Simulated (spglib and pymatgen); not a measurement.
Simulated powder pattern, Fe Kα, λ = 1.93735 Å (kinematic, ideal powder, no thermal factors, no anomalous dispersion; the 14 strongest lines at most, above 1 %, up to 2θ = 90°):

| 2θ (°) | I/Imax (%) |
|---|---|
| 14.02 | 30 |
| 28.25 | 5.7 |
| 32.05 | 6.9 |
| 36.11 | 100 |
| 45.68 | 12 |
| 49.53 | 33 |
| 54.38 | 35 |
| 56.45 | 6.1 |
| 58.00 | 5.5 |
| 62.59 | 7.1 |
| 67.03 | 18 |
| 76.62 | 9.6 |
| 77.75 | 4.7 |
| 83.92 | 10 |

Q: Which structure gives this pattern?
(A) TbHSe, P-6m2 (No. 187), a = b = 3.8510 Å, c = 3.9204 Å, α = β = 90.00°, γ = 120.00°
(B) RbTbSe2, R-3m, hexagonal axes (No. 166), a = b = 4.2400 Å, c = 23.8137 Å, α = β = 90.00°, γ = 120.00°
(C) RbTbS2, R-3m, hexagonal axes (No. 166), a = b = 4.0800 Å, c = 22.9675 Å, α = β = 90.00°, γ = 120.00°
(D) TbTlSe2, R-3m, hexagonal axes (No. 166), a = b = 4.1826 Å, c = 23.1772 Å, α = β = 90.00°, γ = 120.00°

A: B, RbTbSe2, R-3m, hexagonal axes (No. 166), a = b = 4.2400 Å, c = 23.8137 Å, α = β = 90.00°, γ = 120.00°

Other candidates: TbTlSe2, DFT-relaxed, Materials Project mp-569507; RbTbS2, DFT-relaxed, Materials Project mp-9365; TbHSe, DFT-relaxed, Materials Project mp-1207080.

Coordinates from mp-10782 of the Materials Project (computed, not measured). Worked out with spglib and pymatgen to 0.01 Å.
